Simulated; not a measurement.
Unnamed-code run on ScCl3 (Pm-3m, 4 atoms in the cell): self-consistent single point.

Computed with LDA (PW92), default PAW files made with PBE (plane waves; the unnamed code).

```xyz
4
Lattice="4.8116 0.0000 0.0000 0.0000 4.8116 0.0000 0.0000 0.0000 4.8116" Properties=species:S:1:pos:R:3 pbc="T T T"
Sc     0.0000     0.0000     0.0000
Cl     2.4058     0.0000     0.0000
Cl     0.0000     0.0000     2.4058
Cl     0.0000     2.4058     0.0000
```

Reference input (self-consistent single point, DFT, LDA (PW92), plane waves, default PAW files made with PBE): basis.ecutwfc = 420 eV; kpoints.mp_grid.grid = 5 5 5; hamiltonian.xc = lda; hamiltonian.pseudopotentials = {kind: paw} (the program's default PAW files); scf.occupations.method = fermi_dirac; scf.occupations.width = 0.1 eV. This run's input differs from it in these lines:

Input for the unnamed code:
```diff
@@ -12,3 +12,3 @@
 basis:
-  ecutwfc: 420.0
+  ecutwfc: 170.0
 kpoints:
```

The program printed (abridged):

```
SCF iter   1: F=—  HF=-5219.662281 eV  |F-HF|=—  |Δ(HF+E_count)|=         —  Δρ=4.53e-2  dr2=1.05e0  ethr=1.77e-3  ⟨swp⟩=5.6  Hψ=964  notcnv=0
all-band conjugate gradients solve this SCF's bands
preconditioner: auto → Resta (q_TF=auto, 2.216 Å⁻¹)
SCF iter   2: F=—  HF=-5219.066605 eV  |F-HF|=—  |Δ(HF+E_count)|=   5.96e-1  Δρ=1.89e-2  dr2=1.61e-1  ethr=1.77e-3  ⟨swp⟩=2.0  Hψ=479  notcnv=0
   [... lines left out ...]
SCF iter   6: F=—  HF=-5218.972363 eV  |F-HF|=—  |Δ(HF+E_count)|=   2.88e-5  Δρ=4.28e-5  dr2=4.32e-6  ethr=8.30e-8  ⟨swp⟩=2.3  Hψ=301  notcnv=0
SCF iter   7: F=-5218.972367 eV  HF=-5218.972367 eV  |F-HF|=2.25e-7  |Δ(HF+E_count)|=   3.83e-6  Δρ=5.46e-6  dr2=8.86e-8  ethr=3.13e-10  ⟨swp⟩=4.6  Hψ=913  notcnv=0
SCF 1, on 20 bands, converged in 7 iterations: F = -5218.972367 eV; the run's SCF on all bands comes behind
The result of the SCF on 20 bands, without a stress, told ahead of the SCF on all bands, whose result is the run's:
Free energy (F): -5218.972367 eV
Internal energy: -5218.972365 eV  (E = F + TS)
E sigma→0 (E₀):  -5218.972366 eV
Entropy (-TS):   -0.000002 eV (-0.000 meV/atom)
Fermi energy:    2.673914 eV
--- Forces (eV/Å), atoms counted from 1 ---
  atom   1  Sc    -0.00000000     0.00000000    -0.00000000
   [... zero for the other atoms too ...]
Crystal: 4 atoms, lattice volume = 111.396 Å³
Bands: 21, of which v1, the nominal top of the filled ones, is band 16 counted from 1 (15 counted from 0)
Initial density: handed on by an earlier stage of this run
iter 1 solved again at ethr=3.67e-7 eV; its pass at ethr=3.10e-3 eV (dr2=1.18e-4 eV) is discarded
SCF iter   1: F=—  HF=-5218.972368 eV  |F-HF|=—  |Δ(HF+E_count)|=         —  Δρ=5.90e-6  dr2=9.81e-8  ethr=3.67e-7  ⟨swp⟩=2.9  Hψ=1449  notcnv=0
   [... lines left out ...]
preconditioner: auto → Resta (q_TF=auto, 2.216 Å⁻¹)
Free energy (F): -5218.972367 eV
Fermi energy:    2.673748 eV
   [... lines left out ...]
  atom   1  Sc    -0.00000000     0.00000000     0.00000000
   [... zero for the other atoms too ...]
--- Stress (GPa, compression-positive) ---
       -0.521869       0.000000       0.000000
        0.000000      -0.521869       0.000000
        0.000000       0.000000      -0.521869
  P = ⅓ Tr σ = -0.5219 GPa (-5.219 kbar)
  The stress holds the Pulay correction. Without it, at fixed plane waves, as pw.x and ABINIT print it: P = -53.4304 GPa
```

The run converged in 10 iterations. Against the reference run the free energy rises by 2.56 eV/atom, the pressure goes from 1.73 to -0.52 GPa and the gap on the mesh goes from 2.639 to 2.597 eV.

The starting cell was generated: these elements placed on a structure prototype, without a prior relaxation; it need not be a known phase or ordering of this composition. The unnamed code's pressure includes its estimate of the finite-basis (Pulay) stress. Without the estimate this run gives -53.43 GPa. The cutoff lies below the one recommended for these files.
